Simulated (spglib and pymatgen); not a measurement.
Space group P-62m (No. 189); a = b = 7.4674 Å, c = 4.0754 Å, α = β = 90.00°, γ = 120.00°

```tsv
atom	site	symmetry	x	y	z
Ce	3f	m2m	0.0000	0.5875	0.0000
Sn	3g	m2m	0.7475	0.7475	0.5000
Ir	1a	-62m	0.0000	0.0000	0.0000
Ir	2d	-6..	0.3333	0.6667	0.5000
```

**Question.** What layers does a cut along (110) meet, and what is the surface unit cell?

**Answer.** Surface mesh 4.075 Å × 12.934 Å, angle 90.0°, area 52.71 Å². The stacking repeats (up to a lateral shift) every 3.734 Å. Layers (atoms within 0.1 Å grouped), per mesh:

| layer | height (Å) | atoms | gap to next (Å) |
|---|---|---|---|
| 1 | 0.00 | Sn2 | 0.90 |
| 2 | 0.90 | Sn | 0.35 |
| 3 | 1.25 | Ce2 | 0.89 |
| 4 | 2.14 | Ce | 0.65 |
| 5 | 2.79 | Ir3 | 0.94 |

Coordinates from mp-20835 of the Materials Project (computed, not measured). By spglib and pymatgen, symprec 0.01 Å.
